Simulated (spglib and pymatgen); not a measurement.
**La₅Bi₃Br in P6₃/mcm**

Space group P6₃/mcm (No. 193); a = b = 9.8321 Å, c = 6.8591 Å, α = β = 90.00°, γ = 120.00°

```json
[
 {"atom": "La", "site": "6g", "symmetry": "m2m", "x": "0.2732", "y": "0.2732", "z": "0.7500"},
 {"atom": "La", "site": "4d", "symmetry": "3.2", "x": "0.3333", "y": "0.6667", "z": "0.0000"},
 {"atom": "Bi", "site": "6g", "symmetry": "m2m", "x": "0.3828", "y": "0.3828", "z": "0.2500"},
 {"atom": "Br", "site": "2b", "symmetry": "-3.m", "x": "0.0000", "y": "0.0000", "z": "0.0000"}
]
```

Problem. List all atoms of the conventional cell.

Solution. 18 atoms, in fractional coordinates:

```json
[
 {"atom": "La", "x": "0.0000", "y": "0.2732", "z": "0.2500"},
 {"atom": "La", "x": "0.0000", "y": "0.7268", "z": "0.7500"},
 {"atom": "La", "x": "0.2732", "y": "0.0000", "z": "0.2500"},
 {"atom": "La", "x": "0.2732", "y": "0.2732", "z": "0.7500"},
 {"atom": "La", "x": "0.7268", "y": "0.0000", "z": "0.7500"},
 {"atom": "La", "x": "0.7268", "y": "0.7268", "z": "0.2500"},
 {"atom": "La", "x": "0.3333", "y": "0.6667", "z": "0.0000"},
 {"atom": "La", "x": "0.3333", "y": "0.6667", "z": "0.5000"},
 {"atom": "La", "x": "0.6667", "y": "0.3333", "z": "0.0000"},
 {"atom": "La", "x": "0.6667", "y": "0.3333", "z": "0.5000"},
 {"atom": "Bi", "x": "0.0000", "y": "0.3828", "z": "0.7500"},
 {"atom": "Bi", "x": "0.0000", "y": "0.6172", "z": "0.2500"},
 {"atom": "Bi", "x": "0.3828", "y": "0.0000", "z": "0.7500"},
 {"atom": "Bi", "x": "0.3828", "y": "0.3828", "z": "0.2500"},
 {"atom": "Bi", "x": "0.6172", "y": "0.0000", "z": "0.2500"},
 {"atom": "Bi", "x": "0.6172", "y": "0.6172", "z": "0.7500"},
 {"atom": "Br", "x": "0.0000", "y": "0.0000", "z": "0.0000"},
 {"atom": "Br", "x": "0.0000", "y": "0.0000", "z": "0.5000"}
]
```

Coordinates from mp-30212 of the Materials Project (computed, not measured). By spglib and pymatgen, symprec 0.01 Å.
